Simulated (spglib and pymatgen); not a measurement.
**Sr(GaAu)2: one structure**

This cell was written in a non-standard basis with a shifted origin.

```cif
data_Au4Ga4Sr2
_chemical_formula_sum 'Au4 Ga4 Sr2'
_space_group_name_H-M_alt 'P 1'
_space_group_IT_number 1
_cell_length_a 10.48263
_cell_length_b 4.51938
_cell_length_c 11.41535
_cell_angle_alpha 90.000
_cell_angle_beta 156.678
_cell_angle_gamma 90.000
loop_
_space_group_symop_operation_xyz
  'x, y, z'
loop_
_atom_site_label
_atom_site_type_symbol
_atom_site_fract_x
_atom_site_fract_y
_atom_site_fract_z
_atom_site_occupancy
Au1 Au 0.15446 0.55162 0.55366 1
Au2 Au 0.52607 0.05162 0.55366 1
Au3 Au 0.02607 0.55162 0.05366 1
Au4 Au 0.39768 0.05162 0.05366 1
Ga1 Ga 0.15172 0.05162 0.05366 1
Ga2 Ga 0.40042 0.55162 0.55366 1
Ga3 Ga 0.02607 0.05162 0.55366 1
Ga4 Ga 0.52607 0.55162 0.05366 1
Sr1 Sr 0.77634 0.55162 0.55366 1
Sr2 Sr 0.77580 0.05162 0.05366 1
```

Task: Reduce this cell to its standard setting and name the space group.

Result: Tetragonal, point group 4/mmm, Pearson symbol tP10; the primitive cell holds 10 atoms. Sites, in one of the equivalent choices of origin:

Space group P4/nmm, origin choice 1 (No. 129); a = b = 4.5194 Å, c = 10.4826 Å, α = β = γ = 90.00°

```tsv
atom	site	symmetry	x	y	z
Sr	2c	4mm	0.5000	0.0000	0.2503
Ga	2c	4mm	0.0000	0.5000	0.1257
Ga	2b	-4m2	0.5000	0.5000	0.5000
Au	2c	4mm	0.0000	0.5000	0.3716
Au	2a	-4m2	0.0000	0.0000	0.0000
```

Structure: Materials Project mp-12780, relaxed with DFT. By spglib and pymatgen, symprec 0.01 Å.
